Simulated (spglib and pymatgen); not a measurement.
```cif
data_Cu2La
_chemical_formula_sum 'La1 Cu2'
_space_group_name_H-M_alt 'P6/mmm'
_space_group_IT_number 191
_space_group_name_Hall '-P 6 2'
_cell_length_a 4.30029
_cell_length_b 4.30029
_cell_length_c 3.85096
_cell_angle_alpha 90.000
_cell_angle_beta 90.000
_cell_angle_gamma 120.000
loop_
_atom_site_label
_atom_site_type_symbol
_atom_site_symmetry_multiplicity
_atom_site_Wyckoff_symbol
_atom_site_fract_x
_atom_site_fract_y
_atom_site_fract_z
_atom_site_occupancy
La1 La 1 a 0.00000 0.00000 0.00000 1
Cu1 Cu 2 d 0.33333 0.66667 0.50000 1
```

Problem. Do the factor-group analysis of the Γ-point phonons.

Solution. Point group 6/mmm, 3 atoms in the primitive cell, 9 modes. Γ = B1g + E2g + 2A2u + 2E1u. Acoustic: A2u + E1u. IR active: A2u + E1u. Raman active: E2g. Silent: B1g. (Labels as in phonopy's character tables, standard setting.)

Coordinates from mp-2051 of the Materials Project (computed, not measured). By spglib and pymatgen, symprec 0.01 Å.
